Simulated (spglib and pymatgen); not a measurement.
Ti$_{5}$CN$_{4}$: one structure

This cell was written in a non-standard basis with a shifted origin.

```yaml
crystal:
  lattice:
    - [0.66302, 2.54652, -1.46579]
    - [-11.66279, 3.99870, -1.42339]
    - [-35.64681, 9.40050, 0.20734]
  atoms:
    - { symbol: C, position: [0.64434, 0.83777, 0.65586] }
    - { symbol: N, position: [0.64434, 0.83777, 0.45599] }
    - { symbol: N, position: [0.64434, 0.83777, 0.85573] }
    - { symbol: N, position: [0.64434, 0.83777, 0.25479] }
    - { symbol: N, position: [0.64434, 0.83777, 0.05693] }
    - { symbol: Ti, position: [0.64434, 0.83777, 0.75639] }
    - { symbol: Ti, position: [0.64434, 0.83777, 0.15586] }
    - { symbol: Ti, position: [0.64434, 0.83777, 0.35567] }
    - { symbol: Ti, position: [0.64434, 0.83777, 0.95605] }
    - { symbol: Ti, position: [0.64434, 0.83777, 0.55533] }
```

**Question.** What is the symmetry of this crystal? Give space group, standard cell and sites.

**Answer.** Trigonal, point group -3m, Pearson symbol hR10; the primitive cell holds 10 atoms. Sites, in one of the equivalent choices of origin:

Space group R-3m, hexagonal axes (No. 166); a = 3.012 Å, b = 3.012 Å, c = 36.866 Å, α = 90.00°, β = 90.00°, γ = 120.00°

```
atom  site  symmetry       x       y       z
----  ----  --------  ------  ------  ------
Ti      6c        3m  0.0000  0.0000  0.3995
Ti      3a       -3m  0.0000  0.0000  0.0000
Ti      6c        3m  0.0000  0.0000  0.1998
C       3b       -3m  0.0000  0.0000  0.5000
N       6c        3m  0.0000  0.0000  0.0989
N       6c        3m  0.0000  0.0000  0.3001
```

The structure is the DFT-relaxed one (GGA, GGA+U or r2SCAN) of Materials Project entry mp-1217133. By spglib and pymatgen, symprec 0.01 Å.
